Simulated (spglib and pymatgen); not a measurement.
Space group I-4m2 (No. 119); a = b = 7.2967 Å, c = 6.4308 Å, α = β = γ = 90.00°

| atom | site | symmetry | x | y | z |
|---|---|---|---|---|---|
| Ca | 2a | -4m2 | 0.0000 | 0.0000 | 0.0000 |
| Ce | 2d | -4m2 | 0.5000 | 0.0000 | 0.2500 |
| V | 2c | -4m2 | 0.0000 | 0.5000 | 0.2500 |
| V | 2b | -4m2 | 0.0000 | 0.0000 | 0.5000 |
| O | 8i | .m. | 0.0000 | 0.3213 | 0.0705 |
| O | 8i | .m. | 0.1879 | 0.0000 | 0.3328 |

All V atoms are moved by 0.15 Å along [110], the rest is kept.

**Question.** Which space group has the crystal after this change?

**Answer.** Monoclinic, point group 2 (order 2, from 8), Pearson symbol mS24. Geometry alone; nothing is said of energy. Sites in one of the equivalent settings:

Space group C2 (No. 5); a = 6.4308 Å, b = 10.3190 Å, c = 6.0794 Å, α = γ = 90.00°, β = 121.93°

```json
[
 {"atom": "Ca", "site": "2a", "symmetry": "2", "x": "0.0000", "y": "0.0000", "z": "0.0000"},
 {"atom": "Ce", "site": "2b", "symmetry": "2", "x": "0.5000", "y": "0.7500", "z": "0.5000"},
 {"atom": "V", "site": "2b", "symmetry": "2", "x": "0.5000", "y": "0.2355", "z": "0.5000"},
 {"atom": "V", "site": "2a", "symmetry": "2", "x": "0.0000", "y": "0.4855", "z": "0.0000"},
 {"atom": "O", "site": "4c", "symmetry": "1", "x": "0.2312", "y": "0.1606", "z": "0.3213"},
 {"atom": "O", "site": "4c", "symmetry": "1", "x": "0.0901", "y": "0.8394", "z": "0.3213"},
 {"atom": "O", "site": "4c", "symmetry": "1", "x": "0.2611", "y": "0.5939", "z": "0.1879"},
 {"atom": "O", "site": "4c", "symmetry": "1", "x": "0.0733", "y": "0.4061", "z": "0.8121"}
]
```

Coordinates from mp-1227255 of the Materials Project (computed, not measured). By spglib and pymatgen, symprec 0.01 Å.
